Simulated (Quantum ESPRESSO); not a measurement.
**Rb2LiBiF6 (changed cell): field gradients at the nuclei**

```
CELL_PARAMETERS angstrom
      0.00000     4.38235     4.51515
      4.38235     0.00000     4.51515
      4.38235     4.38235     0.00000
ATOMIC_POSITIONS crystal
  Rb 0.25000 0.25000 0.25000
  Rb 0.75000 0.75000 0.75000
  Li 0.50000 0.50000 0.50000
  Bi 0.00000 0.00000 0.00000
  F  0.25273 0.25273 0.74727
  F  0.74727 0.74727 0.25273
  F  0.74020 0.25980 0.25980
  F  0.25980 0.74020 0.74020
  F  0.25980 0.74020 0.25980
  F  0.74020 0.25980 0.74020
```
The cell was made here from a computed Materials Project entry: strained by +2 % along the cube axis and by -1 % across it, atoms relaxed (PBE without dispersion, pw.x of a modified build of Quantum ESPRESSO, symmetry kept). The parent is Rb2LiBiF6 in Fm-3m; whether this form has been observed was not checked. Stability against distortions was not tested.

Principal values are ordered |Vxx| ≤ |Vyy| ≤ |Vzz|, η = (Vxx − Vyy)/Vzz, and C_Q = eQVzz/h is given by its size. Cores are frozen. Against all-electron runs on small test molecules, this scheme's |Vzz| missed by −6 to +4 % (−29 % in KF) on F. Bi had no test against all-electron runs. Spin–orbit coupling is left out, a limit on Bi.

Quadrupole moments taken as inputs (sizes, barn, from the tables of PySCF and pymatgen): ⁸⁵Rb 0.276, ⁷Li 0.0401, ²⁰⁹Bi 0.516.

Problem. What do the calculations give at each independent site (field gradients by a PBE PAW density (pw.x of Quantum ESPRESSO, JTH datasets) with the all-electron reconstruction of Petrilli and co-workers, 22.5 Ha, k-mesh 5×5×5 through Γ)?

Solution. 
```json
[
 {"site": "Rb (atoms 1, 2)", "site symmetry": "-4m2", "Vzz (10²¹ V/m²)": "under 0.2", "η_Q": "–", "∣C_Q∣ (MHz)": "under 1.3 (⁸⁵Rb)"},
 {"site": "Li (atom 3)", "site symmetry": "4/mmm", "Vzz (10²¹ V/m²)": "under 0.2", "η_Q": "–", "∣C_Q∣ (MHz)": "under 0.19 (⁷Li)"},
 {"site": "Bi (atom 4)", "site symmetry": "4/mmm", "Vzz (10²¹ V/m²)": "-0.38", "η_Q": "0.00", "∣C_Q∣ (MHz)": "4.69 (²⁰⁹Bi)"},
 {"site": "F1 (atoms 5, 6)", "site symmetry": "4mm", "Vzz (10²¹ V/m²)": "5.37", "η_Q": "0.00", "∣C_Q∣ (MHz)": "–"},
 {"site": "F2 (atoms 7, 8, 9, 10)", "site symmetry": "m2m", "Vzz (10²¹ V/m²)": "5.53", "η_Q": "0.06", "∣C_Q∣ (MHz)": "–"}
]
```
